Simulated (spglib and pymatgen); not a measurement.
**K2V2CoO7 structure problem**

A powder of K₂V₂CoO₇ is tetragonal.

Simulated powder pattern, Fe Kα, λ = 1.93735 Å (kinematic, ideal powder, no thermal factors, no anomalous dispersion; the 18 strongest lines at most, above 1 %, up to 2θ = 90°):

| 2θ (°) | I/Imax (%) |
|---|---|
| 19.52 | 40 |
| 26.93 | 16 |
| 29.22 | 12 |
| 32.79 | 21 |
| 35.39 | 100 |
| 37.22 | 7.5 |
| 39.65 | 9.8 |
| 41.80 | 27 |
| 41.88 | 6.9 |
| 42.37 | 6.2 |
| 46.53 | 7.1 |
| 57.19 | 5.2 |
| 58.97 | 27 |
| 59.35 | 5.1 |
| 60.60 | 9.0 |
| 69.19 | 5.4 |
| 78.21 | 13 |
| 79.32 | 5.2 |

Assign Miller indices and find the cell.

Centring P, a = 8.5861 Å, b = 8.5861 Å, c = 5.7129 Å, α = 90.00°, β = 90.00°, γ = 90.00°. Lines: 19.52° (001), 26.93° (111), 29.22° (210), 32.79° (201), 35.39° (211), 37.22° (220), 39.65° (002), 41.80° (310), 41.88° (102), 42.37° (221), 46.53° (311), 57.19° (330), 58.97° (312), 59.35° (411), 60.60° (420), 69.19° (213), 78.21° (521), 79.32° (440). The structure behind the pattern has space group P-42₁m (No. 113); the lines alone need not fix it.

Structure: Materials Project mp-1190373, relaxed with DFT. By spglib and pymatgen, symprec 0.01 Å.
